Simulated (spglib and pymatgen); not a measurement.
Simulated powder pattern, Co Kα, λ = 1.79026 Å (kinematic, ideal powder, no thermal factors, no anomalous dispersion; the 14 strongest lines at most, above 1 %, up to 2θ = 90°):

| 2θ (°) | I/Imax (%) |
|---|---|
| 26.63 | 50 |
| 26.68 | 99 |
| 37.85 | 26 |
| 38.05 | 100 |
| 38.33 | 24 |
| 47.28 | 12 |
| 54.84 | 15 |
| 54.96 | 29 |
| 61.78 | 12 |
| 62.01 | 21 |
| 62.09 | 21 |
| 68.48 | 21 |
| 69.12 | 23 |
| 81.38 | 17 |

Problem. Which structure gives this pattern?
A) Na2SO4, Pnma (No. 62), a = 9.4383 Å, b = 6.9326 Å, c = 5.1959 Å, α = β = γ = 90.00°
B) NaTaO3, Cmcm (No. 63), a = 7.7255 Å, b = 7.8077 Å, c = 7.8203 Å, α = β = γ = 90.00°
C) NaTaO3, Pnma (No. 62), a = 5.5200 Å, b = 7.7747 Å, c = 5.4539 Å, α = β = γ = 90.00°
D) Na2Mo2O7, Cmce (No. 64), a = 7.1754 Å, b = 11.7844 Å, c = 14.6954 Å, α = β = γ = 90.00°

Solution. C, NaTaO3, Pnma (No. 62), a = 5.5200 Å, b = 7.7747 Å, c = 5.4539 Å, α = β = γ = 90.00°

Other candidates: Na2SO4, DFT-relaxed, Materials Project mp-505274; Na2Mo2O7, DFT-relaxed, Materials Project mp-19760; NaTaO3, DFT-relaxed, Materials Project mp-4699.

The structure is the DFT-relaxed one (GGA, GGA+U or r2SCAN) of Materials Project entry mp-3858. Worked out with spglib and pymatgen to 0.01 Å.
